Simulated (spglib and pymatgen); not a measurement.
```
CELL_PARAMETERS angstrom
     -4.96296     4.96296     4.96296
      4.96296    -4.96296     4.96296
      4.96296     4.96296    -4.96296
ATOMIC_POSITIONS crystal
  La 0.13722 0.50000 0.00000
  La 0.50000 0.00000 0.63722
  La 0.00000 0.13722 0.50000
  La 0.86278 0.86278 0.86278
  La 0.36278 0.36278 0.36278
  La 0.00000 0.63722 0.50000
  La 0.50000 0.00000 0.13722
  La 0.63722 0.50000 0.00000
  Pb 0.37500 0.62500 0.75000
  Pb 0.12500 0.87500 0.25000
  Pb 0.75000 0.37500 0.62500
  Pb 0.25000 0.12500 0.87500
  Pb 0.62500 0.75000 0.37500
  Pb 0.87500 0.25000 0.12500
```

Question: Compute the reciprocal basis b1, b2, b3 (a_i·b_j = 2π δ_ij).

Answer: rows in 1/Å:
```
0.0000  0.6330  0.6330
0.6330  0.0000  0.6330
0.6330  0.6330  0.0000
```

Zone volume 0.5073 Å⁻³.

Question: How many irreducible k-points remain of a Γ-centred 6×6×6 mesh, with time reversal?

Answer: 16 of 216.

Question: Which high-symmetry points and path would a band plot use?

Answer: Several could match; the one computed here: the path of Hinuma et al. (seekpath, lattice type cI1): Γ–H, H–N, N–Γ, Γ–P, P–H, P–N.

| point | k1 | k2 | k3 |
|---|---|---|---|
| Γ | 0.0000 | 0.0000 | 0.0000 |
| H | 0.5000 | -0.5000 | 0.5000 |
| N | 0.0000 | 0.0000 | 0.5000 |
| P | 0.2500 | 0.2500 | 0.2500 |

Structure: Materials Project mp-571336, relaxed with DFT. Worked out with spglib and pymatgen to 0.01 Å.
